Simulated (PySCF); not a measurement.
Gas-phase reaction: AlCl + AlH2Cl + Cl2 → 2 AlHCl2

Computed with PySCF (xtb for GFN2) and rigid-rotor harmonic-oscillator thermochemistry at 1 bar. † marks an energy on the PBE0/def2-TZVP geometry and frequencies; other levels use their own. All species are closed-shell singlets. B3LYP is the form with VWN-RPA correlation. AlH2Cl, AlHCl2: computed as isolated molecules; such fragments, hydroxides, amides, oligomers or adducts are transient or little studied in the gas.

GFN2-xTB gives ΔH°(298 K) = -596 kJ.

Question: What do HF/def2-TZVP†, B3LYP/def2-TZVP†, LDA/def2-TZVP† give?

Answer: HF/def2-TZVP†: -563 kJ; B3LYP/def2-TZVP†: -521 kJ; LDA/def2-TZVP†: -538 kJ. For scale, ΔH°(298 K) is -596 kJ at this level, -538 kJ at ωB97M-V/def2-TZVP†, and runs from -599 to -494 kJ over the 20 levels computed († marks an energy on the PBE0/def2-TZVP geometry).
